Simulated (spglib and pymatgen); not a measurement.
NdAlGe: tetragonal, a = 4.2678 Å, b = 4.2678 Å, c = 14.6549 Å, α = 90.00°, β = 90.00°, γ = 90.00°.

Question: Give the spacings of the planes (232) and (203) and the angle between them.

Answer: d(232) = 1.169 Å, d(203) = 1.955 Å, angle between normals 55.6°; both lie in the zone [9 -2 -6].

Question: Give the spacings of the planes (233) and (100) and the angle between them.

Answer: d(233) = 1.150 Å, d(100) = 4.268 Å, angle between normals 57.4°; both lie in the zone [0 1 -1].

Question: Give the spacings of the planes (-1 0 2) and (031) and the angle between them.

Answer: d(-1 0 2) = 3.688 Å, d(031) = 1.416 Å, angle between normals 87.2°; both lie in the zone [-6 1 -3].

Coordinates from mp-1206852 of the Materials Project (computed, not measured). Analysis: spglib and pymatgen, 0.01 Å.
